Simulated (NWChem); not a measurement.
```json
[
 {"": "A", "SMILES": "N[Si@H]1C=NC=N1", "formula": "C2H5N3Si", "geometry optimised at": "B3LYP/6-31G* (spherical d)"},
 {"": "B", "SMILES": "C(/C=N/[SiH2]N)#N", "formula": "C2H5N3Si", "geometry optimised at": "B3LYP/6-31G* (spherical d)"},
 {"": "C", "SMILES": "N[Si@H](Cl)[SiH2]O", "formula": "Si2NH6OCl", "geometry optimised at": "PBE0/def2-SVP"},
 {"": "D", "SMILES": "N[SiH]1N=CC=N1", "formula": "C2H5N3Si", "geometry optimised at": "B3LYP/6-31G* (spherical d)"}
]
```

**Question.** Rank by dipole moment, lowest first, as NWChem gives it at PBE0/def2-TZVP. Flexible species stand in one conformer each, which need not be the lowest.

**Answer.** D (1.32 D), C (2.01 D), A (2.33 D), B (3.85 D)
